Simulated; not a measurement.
# SnI2 (1T monolayer): converging the G0W0 gap

Wanted: a G0W0 gap for SnI2 (1T monolayer) that is converged in bands and cutoff, or an estimate of the limit.

Program: an electronic-structure code. Level of theory: G0W0 on PBEsol, plane waves, PAW. Results are calculated unless marked as measured.

### 1. The starting structure

The cell holds 3 atoms: 1 Sn and 2 I. Cell: a = 4.366 Å, b = 4.366 Å, c = 30.700 Å, α = 90.0°, β = 90.0°, γ = 120.0°. It derives from I2Sn1. Vacuum lies along c.

The structure was relaxed with PBEsol-D3(BJ). The runs that relaxed it are not among those shown. Spin-orbit coupling is left out unless a step names it. The default PAW set here is soft_2. Its files were made with PBE. The Coulomb interaction is cut off across the vacuum.

### 2. 302 empty bands, screening to 41 eV

Now the one-shot GW correction: screening in the RPA, then the self-energy of the levels asked for.

input.yaml

```yaml
crystal:
  lattice:
    - [4.3661603139, 0.0, 0.0]
    - [-2.183080157, 3.7812057488, 0.0]
    - [0.0, 0.0, 30.7]
  atoms:
    - { symbol: Sn, position: [0.0, 0.0, 0.5] }
    - { symbol: I, position: [0.3333333333, 0.6666666667, 0.5611421424] }
    - { symbol: I, position: [0.6666666667, 0.3333333333, 0.4388578576] }
  periodic: [true, true, false]
kpoints:
  mp_grid: { grid: [3, 3, 1] }
hamiltonian:
  xc: pbesol
scf:
  occupations: { method: fixed }
gw:
  n_empty_bands: 302
  ecut_chi: 41
  qp_bands: [v2, c2]
  qp_kpoints: band_edges
  screening: { model: contour_deformation }
```

Command:

```
$ dft run input.yaml --threads 4 --pin off --max-ram 17510MiB --backend cpu --events-out ev --progress --plain --runs-dir out
```

Numbers of over 12 decimals in the logs are rounded to 6 here.

Output:

```text
Engine: dft, aarch64-unknown-linux-gnu
Pseudopotentials: kind: paw
Pseudopotential: Sn, paw, valence charge 14, recommended cutoff 420 eV (normal), Sn.paw
Pseudopotential: I, paw, valence charge 17, recommended cutoff 420 eV (normal), I.paw
Functional definition: PBEsol
  exchange = pbesol_x
  correlation = pbesol_c
Crystal: 3 atoms, lattice volume = 506.837 Å³
Basis set: ecut = 420 eV, 10009 PW (Γ)
Bands: 29, of which v1, the nominal top of the filled ones, is band 24 counted from 1 (23 counted from 0)
Symmetry: 12 space group operations
Space group: P-3m1 (ITA 164), of the structure as read, at distance tolerance 8.0e-5 Å
k-points: 3 of 9
Non-local potential: Sn, projectors of the file, l = 0: 2, l = 1: 2, l = 2: 2, l = 3: 2
Non-local potential: I, projectors of the file, l = 0: 2, l = 1: 2, l = 2: 2, l = 3: 2
PAW form: soft (Blöchl's): semilocal exchange-correlation on the pseudo side does not see the compensation charge
PAW frozen core: Sn, regenerated for the run's functional, and the local potential with it (the file was generated under x = pbe(κ = 0.804, μ = 0.219515), c = pbe(β = 0.066725))
PAW frozen core: I, regenerated for the run's functional, and the local potential with it (the file was generated under x = pbe(κ = 0.804, μ = 0.219515), c = pbe(β = 0.066725))
PAW one-centre angular grid: Sn, 590 points (default); XC on 64 Gauss nodes
PAW one-centre angular grid: I, 590 points (default); XC on 64 Gauss nodes
Initial density: superposition of atomic densities (neutral atoms: chi_scale 0, normalization atom), corrected by the library's trained network
Initial wavefunctions: pseudopotential atomic-orbital guess
Functional: x = pbesol(κ = 0.804, μ = 0.123457), c = pbesol(β = 0.046)
SCF iter   1: F=—  HF=-20815.797990 eV  |F-HF|=—  |Δ(HF+E_count)|=         —  Δρ=1.50e-3  dr2=3.17e-2  ethr=1.77e-3  ⟨swp⟩=6.7  Hψ=367  notcnv=0  defer=7
preconditioner: auto → Resta (q_TF=auto, 1.842 Å⁻¹)  ε∞=1.6  [insulator: Δε(μ)=2.286 eV  Ē_g=9.125 eV  n_scr=60 (ndim 8)  ℏωp=7.0 eV  f_vac=0.753  ε∞_Penn≈1.6  vacuum switching on, ρ_ref=6.0e-3 e/Å³]
SCF iter   2: F=—  HF=-20815.789019 eV  |F-HF|=—  |Δ(HF+E_count)|=   8.97e-3  Δρ=6.34e-4  dr2=3.67e-3  ethr=6.61e-5  ⟨swp⟩=4.7  Hψ=204  notcnv=0  defer=8
SCF iter   3: F=—  HF=-20815.788719 eV  |F-HF|=—  |Δ(HF+E_count)|=   3.00e-4  Δρ=2.78e-4  dr2=5.03e-4  ethr=7.65e-6  ⟨swp⟩=4.7  Hψ=157  notcnv=0  defer=8
SCF iter   4: F=—  HF=-20815.788929 eV  |F-HF|=—  |Δ(HF+E_count)|=   2.09e-4  Δρ=1.15e-4  dr2=7.31e-5  ethr=1.05e-6  ⟨swp⟩=2.7  Hψ=106  notcnv=0  defer=8
SCF iter   5: F=—  HF=-20815.788989 eV  |F-HF|=—  |Δ(HF+E_count)|=   6.07e-5  Δρ=2.28e-5  dr2=2.87e-6  ethr=1.52e-7  ⟨swp⟩=3.0  Hψ=148  notcnv=0  defer=8
SCF iter   6: F=-20815.788995 eV  HF=-20815.788994 eV  |F-HF|=5.35e-7  |Δ(HF+E_count)|=   4.95e-6  Δρ=3.66e-6  dr2=7.50e-8  ethr=2.08e-10  ⟨swp⟩=19.0  Hψ=692  notcnv=0
SCF 1 converged in 6 iterations: F = -20815.788995 eV  dr2 = 7.50e-8
  greatest PAW one-centre occupation: 0.999 electrons in one spin orbital (limit 2), on the I atom at site 2 (counted from 0), in its partial waves of l = 2
NSCF: frozen V_eff on 3 k-points
G₀W₀ screening: q 1/3
[... further progress lines ...]
NSCF: frozen V_eff on 1 k-points
SCF converged after 6 iterations
Free energy (F): -20815.788995 eV
Harris-Foulkes:  -20815.788994 eV  (|F-HF|=5.35e-7)
Internal energy: -20815.788995 eV  (E = F + TS)
E sigma→0 (E₀):  -20815.788995 eV
Fermi energy:    -6.002369 eV
--- Per-component energies (eV) ---
  E_band       = -1451.731910
  E_kinetic    = 563.249031
  E_local      = -77815.579923  (includes V_loc(G=0)·N_el)
  E_nonlocal   = -209.423162
  E_hartree    = 38771.576753
  E_xc         = -634.014626
  E_vxc        = -353.668025  (∫ρ·V_xc dr)
  E_paw        = -13532.602814  (= ΣΔE_a)
  E_vpaw       = -1179.446459  (= ΣTr[D̂ρ^β])
  E_aug_tail   = 0.000025  (compensation charges beyond the density's cutoff)
  E_ewald      = 32039.896596
  E_core_change = 1.109124  (= ΣΔE_core)
  E_smearing   = -0.000000  (= −TS)
  E_closure    = 0.000000  (closes the sum)
  Σ components = -20815.788995   (vs F -20815.788995, Δ=0.00e0)
--- Band table (eV) ---
  k-point 0: bands = [... 20 lower, -6.9918, -6.8012, -6.8012, -6.0568, -3.6728, -2.7746, -2.7746, -0.4929, ... 1 higher]
  k-point 1: bands = [... 20 lower, -7.8334, -7.3643, -6.9389, -6.1826, -3.0236, -2.2378, -2.1082, -0.6977, ... 1 higher]
  k-point 2: bands = [... 20 lower, -8.8048, -7.4187, -7.4187, -6.0024, -2.4283, -2.4283, -1.6438, 1.0809, ... 1 higher]
--- G₀W₀: contour deformation, 6 samples at zero and on the imaginary axis and 1 off it, 9 q-points, 302 empty bands' worth ---
  eigenvalues of the whole cell's RPA ε∞ on this k-mesh (on a slab, of 1 + 4πα/V) = 1.1821, 2.4167, 2.4167; static W/v taken at q = 0 is 0.568858
  gw.qp_kpoints: band_edges: 3 of 3 stored k-points solved, in 1 pass; an edge of the gap read off the rows below is read off those points alone
    ik  band        ε_KS         Σx   Σc(E_QP)       V_xc       Z   E_QP_lin       E_QP  E_QP is
     0    23     -6.8012   -17.5534     2.2593   -14.8100  0.7381    -7.2920    -7.2853  root
     0    24     -6.0568   -15.8248     1.1285   -14.4218  0.7610    -6.3329    -6.3313  root
     0    25     -3.6728    -7.2916    -3.2004   -11.3044  0.7748    -2.8449    -2.8604  root
     0    26     -2.7746    -8.2709    -3.1990   -12.4042  0.7631    -1.8179    -1.8402  root
     1    23     -6.9389   -17.3682     2.2719   -14.6150  0.7353    -7.4271    -7.4202  root
     1    24     -6.1826   -15.9139     1.3432   -14.2514  0.7543    -6.5043    -6.5019  root
     1    25     -3.0236    -7.9340    -3.0877   -11.8555  0.7709    -2.1729    -2.1899  root
     1    26     -2.2378    -8.9280    -3.1946   -13.0933  0.7583    -1.2410    -1.2671  root
     2    23     -7.4187   -16.7040     2.2826   -13.9146  0.7287    -7.9339    -7.9255  root
     2    24     -6.0024   -16.3273     1.4179   -14.6127  0.7544    -6.3011    -6.2990  root
     2    25     -2.4283    -8.4243    -3.1040   -12.4120  0.7643    -1.5239    -1.5447  root
     2    26     -2.4283    -8.4243    -3.1040   -12.4120  0.7643    -1.5239    -1.5447  root
```

It took 20 s on 4 threads of Arm Neoverse V2, shared host; peak memory 1.7 GiB; 75 s of CPU time.

Numbers from this step:

| Item | Value |
| --- | --- |
| bands summed | 326 |
| plane waves in the screening matrix | 285 |
| q-points in the mesh | 9 |
| G0W0 gap on the mesh | 3.439 eV |
| k of the valence top | 0.3333, 0.3333, 0 |
| k of the conduction bottom | 0, 0, 0 |
| starting gap on the mesh | 2.330 eV |
| Z at the valence top | 0.7544 |
| Z at the conduction bottom | 0.7748 |
| least direct G0W0 gap on the computed points | 3.471 eV |

The gap on the mesh goes from 2.33 eV to 3.44 eV, a correction of +1.11 eV. Between the two edge states, bare exchange in place of the xc potential would open the gap by 5.73 eV, and correlation takes back 4.62 eV.

### 3. 747 empty bands, screening to 75 eV

Another rung: the empty bands reach about as high as the screening cutoff, so the two stay in balance.

input.yaml, as its differences from that of step 2:

```diff
@@ -16,5 +16,6 @@
   occupations: { method: fixed }
+  convergence: { dr2_threshold: 1.0e-10 }
 gw:
-  n_empty_bands: 302
-  ecut_chi: 41
+  n_empty_bands: 747
+  ecut_chi: 75.0
   qp_bands: [v2, c2]
```

Output:

```text
[...]
Crystal: 3 atoms, lattice volume = 506.837 Å³
Basis set: ecut = 420 eV, 10009 PW (Γ)
Bands: 29, of which v1, the nominal top of the filled ones, is band 24 counted from 1 (23 counted from 0)
Symmetry: 12 space group operations
[...]
k-points: 3 of 9
[...]
SCF iter   1: F=—  HF=-20815.797990 eV  |F-HF|=—  |Δ(HF+E_count)|=         —  Δρ=1.50e-3  dr2=3.17e-2  ethr=1.77e-3  ⟨swp⟩=6.7  Hψ=367  notcnv=0  defer=7
[...]
SCF iter   9: F=-20815.788995 eV  HF=-20815.788995 eV  |F-HF|=3.64e-12  |Δ(HF+E_count)|=  2.58e-10  Δρ=2.48e-8  dr2=3.44e-12  ethr=1.00e-12  ⟨swp⟩=19.7  Hψ=554  notcnv=0
SCF 1 converged in 9 iterations: F = -20815.788995 eV  dr2 = 3.44e-12
[...]
NSCF: frozen V_eff on 3 k-points
G₀W₀ screening: q 1/3
[... further progress lines ...]
[...]
SCF converged after 9 iterations
Free energy (F): -20815.788995 eV
[...]
Internal energy: -20815.788995 eV  (E = F + TS)
E sigma→0 (E₀):  -20815.788995 eV
Fermi energy:    -6.002209 eV
[...]
--- Band table (eV) ---
  k-point 0: bands = [... 20 lower, -6.9916, -6.8011, -6.8011, -6.0566, -3.6726, -2.7744, -2.7744, -0.4948, ... 1 higher]
  k-point 1: bands = [... 20 lower, -7.8333, -7.3641, -6.9387, -6.1825, -3.0234, -2.2376, -2.1080, -0.6977, ... 1 higher]
  k-point 2: bands = [... 20 lower, -8.8046, -7.4185, -7.4185, -6.0022, -2.4282, -2.4282, -1.6436, 1.0810, ... 1 higher]
[...]
0    23     -6.8011   -17.5534     1.9694   -14.8100  0.7333    -7.5931    -7.5751  root
     0    24     -6.0566   -15.8248     0.8035   -14.4218  0.7571    -6.6642    -6.6562  root
     0    25     -3.6726    -7.2915    -3.3799   -11.3044  0.7742    -3.0307    -3.0396  root
     0    26     -2.7744    -8.2709    -3.4495   -12.4042  0.7610    -2.0795    -2.0907  root
     1    23     -6.9387   -17.3682     1.9891   -14.6150  0.7306    -7.7210    -7.7029  root
     1    24     -6.1825   -15.9139     1.0278   -14.2514  0.7505    -6.8270    -6.8171  root
     1    25     -3.0234    -7.9339    -3.2973   -11.8554  0.7692    -2.3903    -2.3993  root
     1    26     -2.2376    -8.9280    -3.4642   -13.0932  0.7555    -1.5239    -1.5366  root
     2    23     -7.4185   -16.7040     2.0259   -13.9146  0.7242    -8.2023    -8.1821  root
     2    24     -6.0022   -16.3273     1.0894   -14.6127  0.7503    -6.6369    -6.6274  root
     2    25     -2.4282    -8.4243    -3.3401   -12.4120  0.7618    -1.7702    -1.7807  root
     2    26     -2.4282    -8.4243    -3.3401   -12.4120  0.7618    -1.7702    -1.7807  root
```

It took 1.7 min on 4 threads; peak memory 4.4 GiB.

Numbers from this step:

- bands summed: 771
- plane waves in the screening matrix: 721
- q-points in the mesh: 9
- G0W0 gap on the mesh: 3.588 eV
- k of the valence top: 0.3333, 0.3333, 0
- k of the conduction bottom: 0, 0, 0
- starting gap on the mesh: 2.330 eV
- Z at the valence top: 0.7503
- Z at the conduction bottom: 0.7742
- least direct G0W0 gap on the computed points: 3.617 eV

Against the run with 3×3×1 mesh, 302 empty bands, screening to 41 eV, the gap moves by +0.15 eV.

### 4. Convergence and cost

Times are wall times on 4 threads of Arm Neoverse V2, shared host, good to a factor of about two.

| mesh | files | frequency | bands summed | cutoff (eV) | start (eV) | G0W0 (eV) | time | host memory (GiB) |
| --- | --- | --- | --- | --- | --- | --- | --- | --- |
| 3×3×1 | default PAW | contour deformation | 326 | 41 | 2.330 | 3.439 | 20 s | 1.7 |
| 3×3×1 | default PAW | contour deformation | 771 | 75 | 2.330 | 3.588 | 1.7 min | 4.4 |

How the two edges are built up, in eV (the quasiparticle level is the starting level plus Σx plus Σc less Vxc):

| run | edge | start | Σx | Σc | Vxc | Z | QP |
| --- | --- | --- | --- | --- | --- | --- | --- |
| 326 bands | valence top | -6.00 | -16.33 | 1.42 | -14.61 | 0.75 | -6.30 |
| 326 bands | conduction bottom | -3.67 | -7.29 | -3.20 | -11.30 | 0.77 | -2.86 |
| 771 bands | valence top | -6.00 | -16.33 | 1.09 | -14.61 | 0.75 | -6.63 |
| 771 bands | conduction bottom | -3.67 | -7.29 | -3.38 | -11.30 | 0.77 | -3.04 |

### 5. Outcome

| Item | Value |
| --- | --- |
| 326 bands, 41 eV | 3.439 eV |
| 771 bands, 75 eV | 3.588 eV |
| estimated limit in bands and cutoff | 3.70 eV |
| mesh and start | 3×3×1, PBEsol |

What this shows: A line in one over the bands through the two rungs gives 3.70 eV, +0.11 eV from the top rung; with two points alone it is an unchecked estimate. The rungs stand 0.26 eV (326 bands) and 0.11 eV (771 bands) from it. From 326 to 771 bands the gap moves by +0.15 eV while the time grows 5.1-fold. Σc changes by −0.33 eV at the valence top and −0.18 eV at the conduction bottom, so both edges matter. The 3×3×1 mesh misses a band edge: over a band path and the mesh of a run apart the PBEsol gap is 1.98 eV, so the G0W0 gap over the zone may lie about 0.35 eV below its value on the mesh. The mesh in the plane is coarse for a sheet; gap and any exciton binding can still move on denser ones. The many-body steps are scalar-relativistic: spin-orbit coupling is not in them.

[Paths, hosts, dates, memory and timing lines, banners, echoed tables and standing remarks are left out of the program output.]

[Logs are printed without paths, hosts, clocks, repeated set-up lines and the standing remarks that a program may print on its own settings, such as how far it seeks lower states.]

[Runs of the session that timed out or met a known fault of the program may be left out.]

[Cells called generated may have been cut or substituted from an entry of the Crystallography Open Database or the Materials Project.]

[Hosts, paths, dates, database ids (printed as entryN), source tags and the programs' standing remarks are cut or masked in the printed files.]
